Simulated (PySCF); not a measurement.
Gas-phase reaction: ZnH2 + C2H4O (ethylene oxide) = ZnCH3 + CH2OH

Method: PySCF energies plus ideal-gas RRHO corrections (1 bar). † marks an energy on the PBE0/def2-TZVP geometry and frequencies; other levels use their own. MP2 freezes the core. Open shells (unrestricted): ZnCH3 (multiplicity 2), CH2OH (multiplicity 2); the rest are closed-shell singlets. Zn: all electrons, no relativistic terms. No R ln 2 is added for the mirror-image form of CH2OH. ZnH2, ZnCH3: computed as isolated molecules; such fragments, hydroxides, amides, oligomers or adducts are transient or little studied in the gas. MP2 isn't extrapolated to the basis-set limit; its ΔH°(298 K) is 104.7 kJ in def2-SVP and 105.0 kJ in def2-TZVPP. The harmonic model lacks anharmonicity and excited electronic states, which grow with temperature; levels with a mode under 35 cm⁻¹ are left out. Internal rotation in CH2OH is treated as a harmonic vibration of one conformer, which makes the entropy rough.

| level | ΔE electronic, kJ | ΔH°(298 K), kJ | ΔS°(298 K), J/K | ΔG°(1200 K), kJ |
|---|---|---|---|---|
| BLYP/def2-TZVP† | 72 | 80 | 52 | 14 |
| M06-2X/def2-TZVP† | 78 | 87 | 52 | 21 |
| MP2/def2-SVP† | 96 | 105 | 52 | 39 |
| PBE/def2-SVP | 93 | 103 | 52 | 38 |
| PBE0/def2-QZVP† | 76 | 85 | 52 | 19 |
| PBE0/def2-SVP† | 84 | 92 | 52 | 26 |
| ωB97X-V/def2-TZVP† | 108 | 116 | 52 | 50 |
ΔH° is lowest at BLYP/def2-TZVP† and highest at ωB97X-V/def2-TZVP†. No reference value is set beside these.
